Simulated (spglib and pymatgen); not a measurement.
Space group P4₂/m (No. 84); a = b = 5.653 Å, c = 14.864 Å, α = β = γ = 90.00°

```
atom  site  symmetry       x       y       z
----  ----  --------  ------  ------  ------
Rb      4j       m..  0.2475  0.7293  0.0000
V       8k         1  0.2859  0.1507  0.1996
O       2e      -4..  0.0000  0.0000  0.2500
O       8k         1  0.2232  0.2352  0.0965
O       8k         1  0.1841  0.3777  0.2888
```

Task: List the spots of the zero-order Laue zone for the beam along [101].

Result: one of each Friedel pair, out to 0.57 1/Å (kinematic intensities, thin crystal, no double diffraction; above 0.5 % of the strongest):

```tsv
hkl	g (1/Å)	d (Å)	I (%)
010	0.177	5.653	4.2
1 0 -1	0.189	5.284	1.1
1 1 -1	0.259	3.860	1.2
1 -1 -1	0.259	3.860	1.2
020	0.354	2.827	100
2 0 -2	0.379	2.642	2.1
1 2 -1	0.401	2.492	1.3
1 -2 -1	0.401	2.492	3.1
2 1 -2	0.418	2.393	0.8
2 -1 -2	0.418	2.393	1.0
2 2 -2	0.518	1.930	3.6
2 -2 -2	0.518	1.930	3.6
030	0.531	1.884	0.5
1 3 -1	0.563	1.775	0.8
1 -3 -1	0.563	1.775	0.8
3 0 -3	0.568	1.761	15
```

Structure: Materials Project mp-505219, relaxed with DFT. By spglib and pymatgen, symprec 0.01 Å.
